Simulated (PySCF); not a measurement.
Gas-phase reaction: 2 B(OH)3 + 2 B2O3 = 6 BO + 3 H2O2

Method: PySCF energies plus ideal-gas RRHO corrections (1 bar). † marks an energy on the PBE0/def2-TZVP geometry and frequencies; other levels use their own. 6-31G* has spherical d functions here. Open shells (unrestricted): BO (multiplicity 2); the rest are closed-shell singlets. B3LYP is the form with VWN-RPA correlation.

PBE0/def2-QZVP† gives ΔH°(298 K) = 3328 kJ.

Problem. What do B3LYP/6-31G*, LDA/def2-TZVP†, ωB97M-V/def2-TZVP† give?

Solution. B3LYP/6-31G*: 3322 kJ; LDA/def2-TZVP†: 3570 kJ; ωB97M-V/def2-TZVP†: 3410 kJ. For scale, ΔH°(298 K) is 3328 kJ at this level, 3410 kJ at ωB97M-V/def2-TZVP†, and runs from 3161 to 3570 kJ over the 20 levels computed.
